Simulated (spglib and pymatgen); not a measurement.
## Sc₃(Ni₁₀B₃)₂: a form to analyse

Sc₃(Ni₁₀B₃)₂: cubic, a = 10.6235 Å, b = 10.6235 Å, c = 10.6235 Å, α = 90.00°, β = 90.00°, γ = 90.00°.

### Question
Give the spacings of the planes (103) and (3 2 -1) and the angle between them.

### Answer
d(103) = 3.359 Å, d(3 2 -1) = 2.839 Å, angle between normals 90.0°; both lie in the zone [-3 5 1].

### Question
Compute d for (123) and (3 0 -1) and their interplanar angle.

### Answer
d(123) = 2.839 Å, d(3 0 -1) = 3.359 Å, angle between normals 90.0°; both lie in the zone [-1 5 -3].

### Question
Compute d for (-1 0 2) and (102) and their interplanar angle.

### Answer
d(-1 0 2) = 4.751 Å, d(102) = 4.751 Å, angle between normals 53.1°; both lie in the zone [010].

The structure is the DFT-relaxed one (GGA, GGA+U or r2SCAN) of Materials Project entry mp-1194311. (spglib and pymatgen; tolerance 0.01 Å.)
